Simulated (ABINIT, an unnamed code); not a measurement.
An ABINIT input for a self-consistent single point of ScHO2 (P1, 4 atoms in the cell) (DFT, LDA (PW92), plane waves, PAW (JTH v2.0 LDA PAW)):

```
# ScHO2, JTH v2.0 LDA PAW
pp_dirpath "./"
pseudos "Sc.LDA_PW-JTH.xml, H.LDA_PW-JTH.xml, O.LDA_PW-JTH.xml"
acell 3*1.0
rprim
         2.9938137307    1.7284795739    8.3909603598
        -2.9938137307    1.7284795739    8.3909603598
         0.0000000000   -3.4569572580    8.3909603598
natom 4
ntypat 3
znucl 21 1 8
typat 1 2 3 3
xcart
         0.1452867865   -3.1352510050    8.7032131677
        -0.0675134934   -0.0168154394   12.4183108670
         0.0072360478   -0.1479722521   14.6774930343
        -0.0850123347   -0.1569139984   10.3512733010
ecut 30
pawecutdg 60
pawovlp -1
pawxcdev 0
occopt 1
nband 15
kptopt 1
ngkpt 8 8 8
nshiftk 1
shiftk 0 0 0
nstep 60
toldfe 1.0e-09
prtwf 0
prtden 0
prtvol 1
```

### Question
Write the same calculation as an input for the unnamed code.

### Answer
This is the input that was run; spellings and numerical settings could be chosen otherwise.

Input for the unnamed code:
```yaml
crystal:
  lattice:
    - [1.584258, 0.914672, 4.440305]
    - [-1.584258, 0.914672, 4.440305]
    - [0.000000, -1.829343, 4.440305]
  atoms:
    - { symbol: Sc, position_ang: [0.076882, 0.170240, 0.165237] }
    - { symbol: H, position_ang: [-0.035727, -0.008898, 6.571487] }
    - { symbol: O, position_ang: [0.003829, -0.078304, 7.766995] }
    - { symbol: O, position_ang: [-0.044987, -0.083035, 5.477658] }
kpoints:
  mp_grid: { grid: [8, 8, 8] }
hamiltonian:
  xc: lda
  pseudopotentials: { paw: { folder: ./paw }, kind: paw }
scf:
  occupations: { method: fixed }
output:
  forces: true
  eigenvalues: true
  stress: true
```

Basis settings and potentials, where a program has them, do not carry over. This input uses DFT, LDA (PW92), plane waves, PAW files made with PBE. LDA parametrisations can differ slightly between programs.

The starting cell comes from a database of computed structures (which also holds hypothetical and non-ambient phases and stackings), without a prior relaxation at this level. Its atoms were displaced at random from the sites of space group no. 166. For this run, on top of that: lattice scaled by 0.98.
